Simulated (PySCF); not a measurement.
diethyl selenide (C4H10Se), singlet, at a GFN2-xTB geometry, with bond 13-5 at 1.6 times its length. Base run: TPSS/6-31G in PySCF.

PySCF was given this input:
```python
from pyscf import gto, scf, dft

mol = gto.Mole()
mol.atom = '''
    C     2.628920    0.239951   -0.514784
    C     1.164019    0.578068   -0.707328
    Se    0.028790   -0.458530    0.540230
    C    -1.646611    0.555518    0.290448
    C    -2.271901    0.360809   -1.076266
    H     2.944126    0.470556    0.501081
    H     2.803606   -0.819277   -0.695434
    H     3.238174    0.816368   -1.209017
    H     0.969307    1.632172   -0.500315
    H     0.839215    0.340762   -1.721815
    H    -1.409875    1.604561    0.479191
    H    -2.309376    0.195954    1.079082
    H    -2.586516   -1.325880   -1.368982
    H    -1.617887    0.732459   -1.862158
    H    -3.214180    0.903747   -1.131634
'''
mol.basis = '6-31g'
mol.charge = 0
mol.spin = 0
mol.verbose = 4
mol.build()

mf = dft.RKS(mol)
mf.xc = 'tpss'
mf.kernel()
```

The base run was repeated with changes; each row names its change, and settings that it needs were set with it.

| change | ΔE vs base (mEh) | SCF cycles | outcome |
|---|---|---|---|
| base | 0.000 | 10 | converged |
| init_guess = vsap | 0.000 | 13 | converged |
| level_shift = 1.0 (with mf.max_cycle = 100) | 0.000 | 39 | converged |
| init_guess = 1e | - | 50 | not converged |
| init_guess = atom | 0.000 | 11 | converged |
| conv_tol = 1e-11 | 0.000 | 12 | converged |
| diis = off; damp = 0.3 (with mf.diis_start_cycle = 200; with mf.max_cycle = 150) | - | 150 | not converged |
| diis_space = 4 | 0.000 | 13 | converged |
| conv_tol = 1e-6 | 0.000 | 8 | converged |
| level_shift = 0.1 (with mf.max_cycle = 100) | 0.000 | 10 | converged |
| DIIS = EDIIS | - | 50 | not converged |
| damp = 0.5; diis_start_cycle = 5 | 0.000 | 13 | converged |
| solver = newton | 0.000 | - | converged |
